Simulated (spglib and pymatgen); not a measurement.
Gd2MgGe2 in P4/mbm

Space group P4/mbm (No. 127); a = 7.3111 Å, b = 7.3111 Å, c = 4.2851 Å, α = 90.00°, β = 90.00°, γ = 90.00°

```
atom  site  symmetry       x       y       z
----  ----  --------  ------  ------  ------
Gd      4g      m.2m  0.1780  0.3220  0.0000
Mg      2b     4/m..  0.5000  0.5000  0.5000
Ge      4h      m.2m  0.3781  0.1219  0.5000
```

Task: List all atoms of the conventional cell.

Result: 10 atoms, in fractional coordinates:

| atom | x | y | z |
|---|---|---|---|
| Gd | 0.1780 | 0.3220 | 0.0000 |
| Gd | 0.3220 | 0.8220 | 0.0000 |
| Gd | 0.6780 | 0.1780 | 0.0000 |
| Gd | 0.8220 | 0.6780 | 0.0000 |
| Mg | 0.0000 | 0.0000 | 0.5000 |
| Mg | 0.5000 | 0.5000 | 0.5000 |
| Ge | 0.1219 | 0.6219 | 0.5000 |
| Ge | 0.3781 | 0.1219 | 0.5000 |
| Ge | 0.6219 | 0.8781 | 0.5000 |
| Ge | 0.8781 | 0.3781 | 0.5000 |

Structure: Materials Project mp-19945, relaxed with DFT. (spglib and pymatgen; tolerance 0.01 Å.)
